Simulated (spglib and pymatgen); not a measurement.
**CuWO₄ structure problem**

Space group P2/c (No. 13); a = 4.7128 Å, b = 5.5791 Å, c = 5.1659 Å, α = 90.00°, β = 93.62°, γ = 90.00°

| atom | site | symmetry | x | y | z |
|---|---|---|---|---|---|
| Cu | 2f | 2 | 0.5000 | 0.3362 | 0.2500 |
| W | 2e | 2 | 0.0000 | 0.1824 | 0.7500 |
| O | 4g | 1 | 0.2539 | 0.6082 | 0.1207 |
| O | 4g | 1 | 0.2212 | 0.1061 | 0.0767 |

Problem. Treat the ions as point charges Cu +2, W +6, O -2: what are the Madelung potentials and the lattice sum per formula unit?

Solution. Ewald energy -307.75 eV per CuWO4 (-29693 kJ/mol). Potentials: Cu (2f) -28.95 V, W (2e) -58.57 V, O (4g at 0.254, 0.608, 0.121) 23.90 V, O (4g at 0.221, 0.106, 0.077) 27.65 V (zero of potential: the cell average). This is the point-charge term alone, without repulsion, polarisation or covalency.

Structure: Materials Project mp-1103309, relaxed with DFT. Worked out with spglib and pymatgen to 0.01 Å.
